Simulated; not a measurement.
# Zr2NO2 MXene monolayer in a perpendicular field, part 2 of 2

Aim: how the Zr2NO2 MXene monolayer screens a field along its normal, and what the field does to its bands. A positive field points along +c.

Plane-wave DFT, PBE-D3(BJ), built-in PAW.

So far. Step 2 (Relaxation): The lattice constant a goes from 3.217 to 3.244 Å.

**3. Atoms held, field 0**

A sawtooth potential applies the field, turning back in the middle of the vacuum. With the dipole correction the typed value is the field outside the slab. The induced dipole is small, so the SCF threshold is tight.

The cell differs from the one that the last finished run ended in (c 41.025 → 22.660 Å).

Contents of input.yaml:

```yaml
crystal:
  lattice:
    - [3.2436504002, 0.0, 0.0]
    - [-1.6218252001, 2.8090836476, 0.0]
    - [0.0, 0.0, 22.6597039443]
  atoms:
    - { symbol: O, position: [0.3333333333, 0.6666666667, 0.3971808291] }
    - { symbol: Zr, position: [0.6666666667, 0.3333333333, 0.4403728274] }
    - { symbol: "N", position: [0.0, 0.0, 0.5] }
    - { symbol: Zr, position: [0.3333333333, 0.6666666667, 0.5596271726] }
    - { symbol: O, position: [0.6666666667, 0.3333333333, 0.6028191709] }
kpoints:
  mp_grid: { grid: [18, 18, 1] }
  band_path:
    path: [[0, 0, 0], [0.5, 0, 0], [0.33333333, 0.33333333, 0], [0, 0, 0]]
    npoints: 16
hamiltonian:
  xc: pbe
  dispersion: d3bj
scf:
  occupations: { method: fermi_dirac, width: 0.02585 }
  convergence: { dr2_threshold: 1.0e-10 }
efield:
  axis: 3
  dipole_correction: true
  ramp_position: 0.97
  ramp_width: 0.06
  amplitude: 0
output:
  dos: { projected: true, e_range: [-6, 5] }
  write_potential: true
  write_density: true
  volumetric_format: npy
  elf: true
```

Launch:

```
$ dft run input.yaml --threads 2 --pin off --max-ram 3072MiB --backend cpu --events-out ev --progress --plain --runs-dir out
```

Numbers of over 12 decimals in the logs are rounded to 6 here.

What it wrote:

```text
[...]
Crystal: 5 atoms, lattice volume = 206.468 Å³
Basis set: ecut = 420 eV, 4143 PW (Γ)
Bands: 26, of which v1, the nominal top of the filled ones, is band 21 counted from 1 (20 counted from 0)
Symmetry: 6 space group operations
k-points: 37 of 324 (time reversal used)
[...]
SCF iter   1: F=—  HF=-9895.348955 eV  |F-HF|=—  |Δ(HF+E_count)|=         —  Δρ=2.92e-3  dr2=1.61e-2  ethr=1.77e-3  p=0.000 e·Å  D=3.99e-14 V/Å  ΔV_dip=-0.00 eV  dr2_dipole=4.13e-8  V_vac-E_F(+/−)=4.97/4.97 eV  ⟨swp⟩=8.7  Hψ=5000  notcnv=0
efield: sawtooth ramp at fractional position 0.9700 (set: `efield.ramp_position`, or a place that a band, a saddle search or an elastic batch's reference lends), width 0.0600; the density the first Hamiltonian is built on has a dipole p = 0.000 e·Å; the dipole correction subtracts the counter field D = 3.99e-14 V/Å, which shifts the + side's vacuum level by -0.00 eV against the − side's; the planar-averaged density in the ramp window peaks in size at 2.5e-6 e/Å³
[...]
SCF iter   2: F=—  HF=-9895.350213 eV  |F-HF|=—  |Δ(HF+E_count)|=   1.26e-3  Δρ=2.49e-3  dr2=1.12e-2  ethr=3.94e-5  p=0.000 e·Å  D=1.07e-5 V/Å  ΔV_dip=-0.00 eV  dr2_dipole=2.59e-8  V_vac-E_F(+/−)=4.73/4.73 eV  ⟨swp⟩=3.4  Hψ=2497  notcnv=0  defer=33
[...]
SCF iter   9: F=-9895.347888 eV  HF=-9895.347888 eV  |F-HF|=3.64e-12  |Δ(HF+E_count)|=  4.82e-10  Δρ=8.11e-8  dr2=1.24e-11  ethr=1.00e-12  p=0.000 e·Å  D=1.04e-8 V/Å  ΔV_dip=-0.00 eV  dr2_dipole=3.71e-14  V_vac-E_F(+/−)=4.75/4.75 eV  ⟨swp⟩=8.4  Hψ=3045  notcnv=0
SCF 1 converged in 9 iterations: F = -9895.347888 eV  dr2 = 1.24e-11
[...]
NSCF: frozen V_eff on 49 k-points
efield: sawtooth ramp at fractional position 0.9700 (kept from the solve that this one continues, or follows in the run), width 0.0600; the density the first Hamiltonian is built on has a dipole p = 0.000 e·Å; the dipole correction subtracts the counter field D = 1.04e-8 V/Å, which shifts the + side's vacuum level by -0.00 eV against the − side's; the planar-averaged density in the ramp window peaks in size at 3.0e-7 e/Å³
[...]
SCF converged after 9 iterations
Free energy (F): -9895.347888 eV
[...]
Internal energy: -9895.343298 eV  (E = F + TS)
E sigma→0 (E₀):  -9895.345593 eV
Entropy (-TS):   -0.004591 eV (-0.918 meV/atom)
Fermi energy:    0.959766 eV
Dipole field:    D = -0.000000 V/Å  (p = -0.000000 e·Å, saw-weighted, corrected)
Work function:   Φ+ = 4.7496 eV   Φ− = 4.7496 eV
Levels:          The Fermi level and band energies are counted from a zero that moves with the ramp; work functions are not
[...]
--- Band table (eV; the first three rows and the last of 37) ---
  k-point 0: bands = [... 17 lower, -2.5663, -2.1108, -2.1108, 1.4234, 1.4234, 1.7451, 3.0336, 3.0336, ... 1 higher]
  k-point 1: bands = [... 17 lower, -2.4978, -2.2892, -2.1824, 1.4166, 1.5261, 1.7214, 3.0491, 3.1087, ... 1 higher]
  k-point 2: bands = [... 17 lower, -2.7641, -2.3616, -2.3381, 1.2304, 1.7911, 1.8504, 3.1155, 3.2587, ... 1 higher]
  k-point 36: bands = [... 17 lower, -3.6344, -3.1585, -3.1585, 1.8510, 2.4561, 2.4561, 3.5077, 4.0217, ... 1 higher]
```

The job ended after 19 s (2 threads of Arm Neoverse V1, shared host; peak memory 0.54 GiB).

In the SCF lines HF is the Harris–Foulkes energy and dr2 the Hartree energy of the density residual, in eV; the loop may stop once dr2 is under the threshold and the program's other checks hold. Hψ counts applications of the Hamiltonian.

This step gave:

- energy at zero smearing: -9895.3456 eV
- work function, upper face: 4.750 eV
- dipole along the normal: -2.79e-7 e·Å

Running mean over a fixed 2.7 Å (it still follows the layers) of the planar mean; the ramp of the sawtooth is left out. Electron's electrostatic potential energy less the Fermi level against z:

| z (Å) | electron's electrostatic potential energy less the Fermi level (eV) |
| --- | --- |
| 3.0 | 4.75 |
| 3.5 | 4.75 |
| 4.0 | 4.75 |
| 4.5 | 4.75 |
| 5.0 | 4.75 |
| 5.5 | 4.75 |
| 6.0 | 4.74 |
| 6.5 | 4.70 |
| 7.0 | 4.49 |
| 7.5 | 3.23 |
| 8.0 | 0.491 |
| 8.5 | -3.37 |
| 9.0 | -7.59 |
| 9.5 | -10.3 |
| 10.0 | -12.0 |
| 10.5 | -12.2 |
| 11.0 | -11.6 |
| 11.5 | -11.6 |
| 12.0 | -12.0 |
| 12.5 | -12.3 |
| 13.0 | -11.0 |
| 13.5 | -8.66 |
| 14.0 | -4.78 |
| 14.5 | -0.633 |
| 15.0 | 2.49 |
| 15.5 | 4.26 |
| 16.0 | 4.67 |
| 16.5 | 4.74 |
| 17.0 | 4.75 |
| 17.5 | 4.75 |
| 18.0 | 4.75 |
| 18.5 | 4.75 |
| 19.0 | 4.75 |
| 19.5 | 4.75 |

The density of states has structure finer than the step of the table below, so its rows give means over 0.25 eV, whole bins alone (the curve runs from -6 to 1.99 eV). Peaks (eV: height): -5.670: 18.7, -5.340: 14.9, -4.620: 17.7, -4.510: 9.88, -4.100: 9.33, -3.680: 13.0, 1.860: 9.31.

Table of density of states by energy, zero at the Fermi level; means over each step:

| energy (eV) | density of states (states/eV a cell) |
| --- | --- |
| -5.75 | 7.03 |
| -5.50 | 8.02 |
| -5.25 | 6.74 |
| -5.00 | 3.64 |
| -4.75 | 3.42 |
| -4.50 | 5.36 |
| -4.25 | 4.72 |
| -4.00 | 4.24 |
| -3.75 | 6.59 |
| -3.50 | 2.10 |
| -3.25 | 2.09 |
| -3.00 | 0.0542 |
| -2.75 | 0 |
| -2.50 | 0 |
| -2.25 | 0 |
| -2.00 | 0 |
| -1.75 | 0 |
| -1.50 | 0 |
| -1.25 | 0 |
| -1.00 | 0 |
| -0.75 | 0.00965 |
| -0.50 | 1.38 |
| -0.25 | 1.71 |
| 0.00 | 2.25 |
| 0.25 | 1.50 |
| 0.50 | 1.15 |
| 0.75 | 1.15 |
| 1.00 | 1.40 |
| 1.25 | 2.00 |
| 1.50 | 1.92 |
| 1.75 | 3.27 |

Projected DOS per atom over height of the atomic layer and energy from the Fermi level. Layers: O Zr N Zr O from below.

Ten even steps from '_' (0.00 states/eV) to '@' (2.13 states/eV), each cell a mean:
```
__**..**__
__--..--__
__::__::__
__::__::__
__::__::__
__--__--__
__::__::__
__________
__________
__________
__________
__________
__________
__________
::__--__::
++..@@..++
++..**..++
%%..==..%%
##..__..##
**::::::**
@@**%%**@@
##==++==##
```
Columns: height of the atomic layer (Å) from 9 to 13.7 (not evenly spaced); rows upwards: energy from the Fermi level (eV) from -5.96 to 1.96.

The electronic bands at the labelled points (eV, zero at the Fermi level):

```
  point  band 17  band 18  band 19  band 20  band 21  band 22  band 23  band 24
      Γ    -5.37    -3.53    -3.07    -3.07     0.46     0.46     0.79     2.07
halfway    -5.15    -4.37    -3.77    -3.43    -0.29     1.51     1.68     2.43
      M    -4.61    -4.55    -3.68    -3.66    -0.62     1.83     2.71     3.05
halfway    -4.69    -4.48    -4.21    -3.66     0.05     1.91     2.12     2.38
      K    -4.59    -4.59    -4.12    -4.12     0.89     1.50     1.50     2.55
halfway    -5.00    -4.29    -4.17    -3.46     0.11     0.93     2.18     2.50
      Γ    -5.37    -3.53    -3.07    -3.07     0.46     0.46     0.79     2.07
```

Valence density in the ca plane at fractional y = 0.333, with atoms of Zr and O within 0.2 Å of it. It is the smooth field of the valence electrons, not physical close to the nuclei.

Ten steps, logarithmic in the rise over the least value, from '0' (0.0 e/Å³) to '9' (6.6 e/Å³), each cell a mean:
```
00000000000000000001235665433233455421000000
00000000000000000001247887532224689741000000
00000000000000000000258888632224799852000000
00000000000000000001247887532223688741000000
00000000000000000001235665333333455421000000
00000000000000000012343333344444432210000000
00000000000000000012343323444455432100000000
00000000000000000012333333344344432210000000
```
Columns run along c (16.0 Å, from fractional 0.07 to 0.77 of the cell), rows up along a (3.2 Å). Atoms in or near the plane, at fractional coordinates: Zr at (0.44, 0.67), O at (0.60, 0.67).

ELF in the ca plane at fractional y = 0.333, with atoms of Zr and O within 0.2 Å of it. It is the smooth field of the valence electrons, not physical close to the nuclei.

Ten even steps from '0' (0.00) to '9' (0.84), each cell a mean:
```
00000000000000011125773233112588852100000000
00000000000000000169788212126989984100000000
00000000000000000288259311137856985200000000
00000000000000000158887212125889974100000000
00000000000000012224653243112478752000000000
00000000000000135652112564223222210000000000
00000000000000146774214774245200000000000000
00000000000000135642112564122123310000000000
```
Columns run along c (16.0 Å, from fractional 0.12 to 0.82 of the cell), rows up along a (3.2 Å). Atoms in or near the plane, at fractional coordinates: Zr at (0.44, 0.67), O at (0.60, 0.67).

Electrostatic potential energy in the ca plane at fractional y = 0.333, with atoms of Zr and O within 0.2 Å of it. With pseudopotentials it is smooth inside the atoms' cores, unlike the true potential.

Ten even steps from '0' (-48 eV) to '9' (6 eV), each cell a mean:
```
99999999999999999874236888888878999999999999
99999999999999999740002689888522699999999999
99999999999999998730001689998300499999999999
99999999999999999741002688888623799999999999
99999999999999999875346888877878999999999999
99999999999999999988778888766789999999999999
99999999999999999998888888765688999999999999
99999999999999999988778888766789999999999999
```
Columns run along c (16.0 Å, from fractional 0.12 to 0.82 of the cell; values clipped at the 3rd and 97th percentile), rows up along a (3.2 Å). Atoms in or near the plane, at fractional coordinates: Zr at (0.44, 0.67), O at (0.60, 0.67).

The work function of the upper face is 4.75 eV.

**4. Atoms held, field 0.1 V/Å**

Edit input.yaml of step 3 so:

```diff
@@ -27,5 +27,4 @@
   ramp_width: 0.06
-  amplitude: 0
+  amplitude: 0.1
 output:
-  dos: { projected: true, e_range: [-6, 5] }
   write_potential: true
@@ -33,2 +32 @@
   volumetric_format: npy
-  elf: true
```

What it wrote:

```text
[...]
Crystal: 5 atoms, lattice volume = 206.468 Å³
Basis set: ecut = 420 eV, 4143 PW (Γ)
Bands: 26, of which v1, the nominal top of the filled ones, is band 21 counted from 1 (20 counted from 0)
Symmetry: 6 space group operations
k-points: 37 of 324 (time reversal used)
[...]
k-point 0: bands = [... 17 lower, -2.5664, -2.1111, -2.1111, 1.4231, 1.4231, 1.7448, 3.0333, 3.0333, ... 1 higher]
  k-point 1: bands = [... 17 lower, -2.4980, -2.2894, -2.1826, 1.4163, 1.5258, 1.7211, 3.0488, 3.1085, ... 1 higher]
  k-point 2: bands = [... 17 lower, -2.7643, -2.3618, -2.3382, 1.2301, 1.7908, 1.8501, 3.1153, 3.2584, ... 1 higher]
  k-point 36: bands = [... 17 lower, -3.6338, -3.1637, -3.1526, 1.8507, 2.4502, 2.4614, 3.5075, 4.0199, ... 1 higher]
[key lines of the parts left out:]
SCF converged after 12 iterations
Free energy (F): -9895.349310 eV
Fermi energy:    0.959476 eV
Dipole field:    D = 0.024919 V/Å  (p = 0.028433 e·Å, saw-weighted, corrected)
```

It took 22 s on 2 threads; peak memory 0.53 GiB.

The dipole is 0.0284 e·Å.

**5. Single point, field -0.1 V/Å**

Edit input.yaml of step 4 so:

```diff
@@ -27,3 +27,3 @@
   ramp_width: 0.06
-  amplitude: 0.1
+  amplitude: -0.1
 output:
```

What it wrote:

```text
[...]
Crystal: 5 atoms, lattice volume = 206.468 Å³
Basis set: ecut = 420 eV, 4143 PW (Γ)
Bands: 26, of which v1, the nominal top of the filled ones, is band 21 counted from 1 (20 counted from 0)
Symmetry: 6 space group operations
k-points: 37 of 324 (time reversal used)
[...]
k-point 0: bands = [... 17 lower, -2.5664, -2.1111, -2.1111, 1.4231, 1.4231, 1.7448, 3.0333, 3.0333, ... 1 higher]
  k-point 1: bands = [... 17 lower, -2.4980, -2.2894, -2.1826, 1.4163, 1.5258, 1.7211, 3.0488, 3.1085, ... 1 higher]
  k-point 2: bands = [... 17 lower, -2.7643, -2.3618, -2.3382, 1.2301, 1.7908, 1.8501, 3.1153, 3.2584, ... 1 higher]
  k-point 36: bands = [... 17 lower, -3.6338, -3.1637, -3.1526, 1.8507, 2.4502, 2.4614, 3.5075, 4.0199, ... 1 higher]
[key lines of the parts left out:]
SCF converged after 12 iterations
Free energy (F): -9895.349310 eV
Fermi energy:    0.959476 eV
Dipole field:    D = -0.024918 V/Å  (p = -0.028432 e·Å, saw-weighted, corrected)
```

Wall time 22 s (2 threads); peak memory 0.52 GiB.

The dipole is -0.0284 e·Å.

**6. Response, atoms held**

This step: plane-wave DFT, PBE-D3(BJ), built-in PAW; response to a field along the normal, atoms held.

The dipoles give the slope, and the difference of two potentials shows where the field is screened.

This step gave:

* equivalent conductor thickness p/(ε₀AE): 5.646 Å
* distance between the outer atoms: 4.660 Å

The dipole of the cell by applied field:

```
applied field (V/Å)  dipole of the cell (e·Å)
            -0.1000                   -0.0284
             0.0000                   -2.8e-7
             0.1000                    0.0284
```

Local field over the applied field, running mean. From the potentials at -0.1 and 0.1 V/Å; running mean over 2.5 Å. Local field over applied field against z:

| z (Å) | local field over applied field |
| --- | --- |
| 4.5 | 1.000 |
| 5.0 | 0.999 |
| 5.5 | 0.998 |
| 6.0 | 0.991 |
| 6.5 | 0.972 |
| 7.0 | 0.919 |
| 7.5 | 0.809 |
| 8.0 | 0.657 |
| 8.5 | 0.482 |
| 9.0 | 0.316 |
| 9.5 | 0.181 |
| 10.0 | 0.0943 |
| 10.5 | 0.0485 |
| 11.0 | 0.0385 |
| 11.5 | 0.0384 |
| 12.0 | 0.0423 |
| 12.5 | 0.0759 |
| 13.0 | 0.148 |
| 13.5 | 0.269 |
| 14.0 | 0.427 |
| 14.5 | 0.602 |
| 15.0 | 0.764 |
| 15.5 | 0.890 |
| 16.0 | 0.960 |
| 16.5 | 0.987 |
| 17.0 | 0.996 |
| 17.5 | 0.999 |
| 18.0 | 1.000 |
| 18.5 | 1.000 |

The induced electron density oscillates, so the rows of the table below give means over windows of 0.5 Å about each position, cut where the curve ends. Its maxima inside the range that stand out by 2 % of the span (Å: e/Å³ per V/Å): 8.36: 0.00362, 9.21: 0.00206, 10.76: 7.3e-4, 12.60: 3.0e-5, 13.74: -0.00161. Its minima: 8.92: 0.00161, 10.06: -3.0e-5, 11.90: -7.3e-4, 13.45: -0.00206, 14.30: -0.00362.

Electrons, planar mean, per unit field. Induced electron density against z; means over each step:

z (Å), induced electron density (e/Å³ per V/Å) and a bar from the least value:
```
      4.5    0.00000 ###############
      5.0    0.00000 ###############
      5.5    0.00001 ###############
      6.0    0.00004 ###############
      6.5    0.00012 ################
      7.0    0.00040 #################
      7.5    0.00117 #####################
      8.0    0.00268 ############################
      8.5    0.00313 ##############################
      9.0    0.00187 ########################
      9.5    0.00085 ###################
     10.0   -0.00001 ###############
     10.5    0.00042 #################
     11.0    0.00037 #################
     11.5   -0.00016 ##############
     12.0   -0.00058 ############
     12.5   -0.00004 ###############
     13.0   -0.00034 #############
     13.5   -0.00176 #######
     14.0   -0.00261 ###
     14.5   -0.00314 
     15.0   -0.00158 #######
     15.5   -0.00057 ############
     16.0   -0.00018 ##############
     16.5   -0.00005 ###############
     17.0   -0.00001 ###############
     17.5    0.00000 ###############
     18.0    0.00000 ###############
     18.5    0.00000 ###############
```

By hand: between -0.1 and 0.1 V/Å the dipole changes by 0.05686 e·Å, a slope of 0.2843 e·Å²/V. A perfect conductor of thickness t has p = ε₀AEt, so t = 180.95 × 0.2843 / 9.112 = 5.65 Å (e/ε₀ = 180.95 V·Å, A in Å²).

The induced dipole is that of a conductor 5.65 Å thick.

**7. What came out**

```
gap without field                          : none
work function, upper face                  : 4.75 eV
equivalent conductor thickness, atoms held : 5.65 Å
```

In words: The induced dipole equals that of a perfect conductor 5.65 Å thick, while the outer atoms lie 4.66 Å apart. There is no gap over 0.03 eV, with or without the field. The first relaxation ran with spin and lost its moment, and the later runs have none; other magnetic states were not tried. Spin-orbit coupling is left out. The MXene's terminations sit over the metal atoms of its far layer; the site over carbon or nitrogen, which some compounds prefer, was not run.

[Logs are printed without paths, hosts, clocks, repeated set-up lines and the standing remarks that a program may print on its own settings, such as how far it seeks lower states.]

[Hosts, paths, dates, database ids (printed as entryN), source tags and the programs' standing remarks are cut or masked in the printed files.]

[Maps of the electrostatic potential energy from the program leave out the sawtooth potential of an applied field or a dipole correction, so their vacuum need not be flat; planar profiles and work functions include it.]

[The density of states shown here was stored with 400 of the rows of the run's finer table, so its peaks can read low, often by over a quarter, or be missed, and its means over a window can be off by a tenth or more.]
